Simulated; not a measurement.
A thermal frame of Li (bcc), cell Li128, with the crystal as the starting point [in the run: it stayed crystalline; mean temperature 443 K (target 420 K); density 0.53 g/cm³], from MD with PBE at 420 K. Computed with r2SCAN (plane waves, PAW).

```json
{
 "plane_wave_cutoff": "500 eV",
 "k-points": "one point, (1/4, 1/4, 1/4)",
 "Fermi-Dirac width": "0.086 eV",
 "spin": "not polarised; no spin-orbit coupling"
}
```

A check of the k-sampling: on the last frame of the same run a denser mesh moved the PBE forces by 0.007 eV/Å rms, the static pressure by -0.01 GPa and the free energy by -1 meV/atom.

```yaml
crystal:
  lattice:
    - [14.02624, 0.00000, 0.00000]
    - [0.00000, 14.02624, 0.00000]
    - [0.00000, 0.00000, 14.02624]
  atoms:
    - { symbol: Li, position: [0.00086, 0.98940, 0.03219] }
    - { symbol: Li, position: [0.15891, 0.11016, 0.13159] }
    - { symbol: Li, position: [0.98830, 0.00690, 0.24152] }
    - { symbol: Li, position: [0.11334, 0.12468, 0.37577] }
    - { symbol: Li, position: [0.98063, 0.00280, 0.50146] }
    - { symbol: Li, position: [0.13122, 0.15392, 0.58677] }
    - { symbol: Li, position: [0.03894, 0.01562, 0.74846] }
    - { symbol: Li, position: [0.10676, 0.13207, 0.87530] }
    - { symbol: Li, position: [0.99668, 0.25588, 0.00765] }
    - { symbol: Li, position: [0.09564, 0.38313, 0.13094] }
    - { symbol: Li, position: [0.99765, 0.22987, 0.22785] }
    - { symbol: Li, position: [0.10867, 0.37765, 0.37651] }
    - { symbol: Li, position: [0.97568, 0.30662, 0.49014] }
    - { symbol: Li, position: [0.11563, 0.39770, 0.62882] }
    - { symbol: Li, position: [0.99252, 0.27258, 0.76258] }
    - { symbol: Li, position: [0.15289, 0.37952, 0.83670] }
    - { symbol: Li, position: [0.96132, 0.47754, 0.00230] }
    - { symbol: Li, position: [0.11658, 0.62924, 0.12052] }
    - { symbol: Li, position: [0.97763, 0.49777, 0.23227] }
    - { symbol: Li, position: [0.07427, 0.62049, 0.36730] }
    - { symbol: Li, position: [0.98893, 0.50566, 0.50963] }
    - { symbol: Li, position: [0.08067, 0.62122, 0.62815] }
    - { symbol: Li, position: [0.96919, 0.48025, 0.76825] }
    - { symbol: Li, position: [0.14907, 0.66539, 0.88520] }
    - { symbol: Li, position: [0.00621, 0.76355, 0.98074] }
    - { symbol: Li, position: [0.10811, 0.87798, 0.12038] }
    - { symbol: Li, position: [0.98606, 0.76366, 0.24894] }
    - { symbol: Li, position: [0.10253, 0.86614, 0.37543] }
    - { symbol: Li, position: [0.01031, 0.75796, 0.51190] }
    - { symbol: Li, position: [0.12971, 0.90096, 0.61429] }
    - { symbol: Li, position: [0.99581, 0.78678, 0.74467] }
    - { symbol: Li, position: [0.13912, 0.89740, 0.87077] }
    - { symbol: Li, position: [0.26237, 0.01387, 0.99167] }
    - { symbol: Li, position: [0.37023, 0.14086, 0.11893] }
    - { symbol: Li, position: [0.23943, 0.97239, 0.26301] }
    - { symbol: Li, position: [0.34865, 0.11054, 0.33417] }
    - { symbol: Li, position: [0.27187, 0.96735, 0.49193] }
    - { symbol: Li, position: [0.35324, 0.14803, 0.60480] }
    - { symbol: Li, position: [0.26107, 0.02194, 0.74800] }
    - { symbol: Li, position: [0.40447, 0.13106, 0.86279] }
    - { symbol: Li, position: [0.22492, 0.28007, 0.99250] }
    - { symbol: Li, position: [0.32538, 0.39901, 0.12946] }
    - { symbol: Li, position: [0.22067, 0.25929, 0.24345] }
    - { symbol: Li, position: [0.37380, 0.41434, 0.35648] }
    - { symbol: Li, position: [0.23686, 0.29299, 0.48413] }
    - { symbol: Li, position: [0.34468, 0.43744, 0.60914] }
    - { symbol: Li, position: [0.23163, 0.24112, 0.74460] }
    - { symbol: Li, position: [0.38092, 0.35765, 0.84092] }
    - { symbol: Li, position: [0.24154, 0.53483, 0.98313] }
    - { symbol: Li, position: [0.38293, 0.62155, 0.12151] }
    - { symbol: Li, position: [0.22180, 0.52004, 0.24296] }
    - { symbol: Li, position: [0.39736, 0.62587, 0.37191] }
    - { symbol: Li, position: [0.22551, 0.53927, 0.48192] }
    - { symbol: Li, position: [0.38019, 0.65411, 0.62184] }
    - { symbol: Li, position: [0.25395, 0.52162, 0.73994] }
    - { symbol: Li, position: [0.37548, 0.62976, 0.85314] }
    - { symbol: Li, position: [0.24153, 0.77529, 0.00987] }
    - { symbol: Li, position: [0.35916, 0.84836, 0.13228] }
    - { symbol: Li, position: [0.21495, 0.72691, 0.28185] }
    - { symbol: Li, position: [0.37061, 0.83730, 0.36219] }
    - { symbol: Li, position: [0.24366, 0.73926, 0.51085] }
    - { symbol: Li, position: [0.36730, 0.88723, 0.62404] }
    - { symbol: Li, position: [0.22895, 0.77240, 0.72136] }
    - { symbol: Li, position: [0.35982, 0.83436, 0.86361] }
    - { symbol: Li, position: [0.47135, 0.98621, 0.00351] }
    - { symbol: Li, position: [0.59222, 0.09867, 0.10007] }
    - { symbol: Li, position: [0.48547, 0.97996, 0.25508] }
    - { symbol: Li, position: [0.59867, 0.10572, 0.36931] }
    - { symbol: Li, position: [0.50361, 0.00049, 0.49704] }
    - { symbol: Li, position: [0.59514, 0.15895, 0.58503] }
    - { symbol: Li, position: [0.49803, 0.00171, 0.77082] }
    - { symbol: Li, position: [0.61716, 0.15530, 0.88303] }
    - { symbol: Li, position: [0.50679, 0.27949, 0.99245] }
    - { symbol: Li, position: [0.58804, 0.40095, 0.10006] }
    - { symbol: Li, position: [0.47172, 0.23636, 0.27289] }
    - { symbol: Li, position: [0.60129, 0.39306, 0.36355] }
    - { symbol: Li, position: [0.45654, 0.27404, 0.48081] }
    - { symbol: Li, position: [0.61190, 0.39033, 0.56021] }
    - { symbol: Li, position: [0.49308, 0.26968, 0.71674] }
    - { symbol: Li, position: [0.62687, 0.35831, 0.83553] }
    - { symbol: Li, position: [0.45845, 0.48523, 0.94754] }
    - { symbol: Li, position: [0.59151, 0.61633, 0.08838] }
    - { symbol: Li, position: [0.50766, 0.52475, 0.24629] }
    - { symbol: Li, position: [0.62164, 0.60598, 0.36478] }
    - { symbol: Li, position: [0.48446, 0.53329, 0.50664] }
    - { symbol: Li, position: [0.61392, 0.61606, 0.59882] }
    - { symbol: Li, position: [0.49003, 0.48887, 0.73634] }
    - { symbol: Li, position: [0.59346, 0.64332, 0.88160] }
    - { symbol: Li, position: [0.48326, 0.75237, 0.98898] }
    - { symbol: Li, position: [0.60854, 0.88472, 0.10041] }
    - { symbol: Li, position: [0.50387, 0.74700, 0.22883] }
    - { symbol: Li, position: [0.62579, 0.86177, 0.34746] }
    - { symbol: Li, position: [0.49868, 0.77786, 0.49746] }
    - { symbol: Li, position: [0.59607, 0.93146, 0.63856] }
    - { symbol: Li, position: [0.50800, 0.76576, 0.72308] }
    - { symbol: Li, position: [0.61699, 0.87938, 0.87976] }
    - { symbol: Li, position: [0.74215, 0.02389, 0.98505] }
    - { symbol: Li, position: [0.86257, 0.12548, 0.11180] }
    - { symbol: Li, position: [0.72563, 0.01356, 0.23021] }
    - { symbol: Li, position: [0.87192, 0.14811, 0.36609] }
    - { symbol: Li, position: [0.73393, 0.00156, 0.49568] }
    - { symbol: Li, position: [0.87120, 0.15183, 0.61917] }
    - { symbol: Li, position: [0.71468, 0.05455, 0.73219] }
    - { symbol: Li, position: [0.86651, 0.15082, 0.89701] }
    - { symbol: Li, position: [0.72166, 0.25039, 0.00635] }
    - { symbol: Li, position: [0.84702, 0.34682, 0.11459] }
    - { symbol: Li, position: [0.70749, 0.24472, 0.21762] }
    - { symbol: Li, position: [0.82618, 0.38761, 0.35145] }
    - { symbol: Li, position: [0.73251, 0.25112, 0.48038] }
    - { symbol: Li, position: [0.84808, 0.37572, 0.64003] }
    - { symbol: Li, position: [0.71382, 0.23825, 0.70721] }
    - { symbol: Li, position: [0.84246, 0.33414, 0.85789] }
    - { symbol: Li, position: [0.74066, 0.50388, 0.96423] }
    - { symbol: Li, position: [0.87387, 0.63931, 0.11051] }
    - { symbol: Li, position: [0.76130, 0.50462, 0.21275] }
    - { symbol: Li, position: [0.83320, 0.64945, 0.38842] }
    - { symbol: Li, position: [0.75673, 0.51631, 0.48874] }
    - { symbol: Li, position: [0.85614, 0.64122, 0.62657] }
    - { symbol: Li, position: [0.70468, 0.49910, 0.74732] }
    - { symbol: Li, position: [0.84182, 0.63033, 0.84411] }
    - { symbol: Li, position: [0.72505, 0.75844, 0.99078] }
    - { symbol: Li, position: [0.84942, 0.88739, 0.10793] }
    - { symbol: Li, position: [0.70518, 0.74758, 0.20606] }
    - { symbol: Li, position: [0.87952, 0.90369, 0.39759] }
    - { symbol: Li, position: [0.70875, 0.78138, 0.55246] }
    - { symbol: Li, position: [0.88976, 0.90705, 0.63282] }
    - { symbol: Li, position: [0.73427, 0.78941, 0.76456] }
    - { symbol: Li, position: [0.87395, 0.90856, 0.88597] }
```

Question: Give the forces on atoms 2, 10, 29, 31, 44, 55, 61, 78, 81, 86, 91, 94, 101, 104, 105, 110 (eV/Å), the static pressure (no kinetic part).

Answer: 
```json
[
 {"atom": "Li2", "Fx Fy Fz": "-0.374 0.064 -0.035"},
 {"atom": "Li10", "Fx Fy Fz": "0.289 0.131 -0.087"},
 {"atom": "Li29", "Fx Fy Fz": "-0.297 0.124 -0.048"},
 {"atom": "Li31", "Fx Fy Fz": "0.090 -0.241 0.166"},
 {"atom": "Li44", "Fx Fy Fz": "-0.192 -0.046 -0.001"},
 {"atom": "Li55", "Fx Fy Fz": "-0.230 0.285 0.190"},
 {"atom": "Li61", "Fx Fy Fz": "-0.179 0.142 -0.211"},
 {"atom": "Li78", "Fx Fy Fz": "-0.007 -0.035 0.530"},
 {"atom": "Li81", "Fx Fy Fz": "0.280 0.133 0.433"},
 {"atom": "Li86", "Fx Fy Fz": "0.200 0.179 0.341"},
 {"atom": "Li91", "Fx Fy Fz": "-0.025 -0.037 0.066"},
 {"atom": "Li94", "Fx Fy Fz": "0.328 -0.342 -0.126"},
 {"atom": "Li101", "Fx Fy Fz": "0.033 0.235 0.108"},
 {"atom": "Li104", "Fx Fy Fz": "0.072 -0.389 -0.393"},
 {"atom": "Li105", "Fx Fy Fz": "0.012 0.110 0.036"},
 {"atom": "Li110", "Fx Fy Fz": "-0.141 0.172 -0.165"}
]
```
- static pressure (no kinetic part): 0.19 GPa
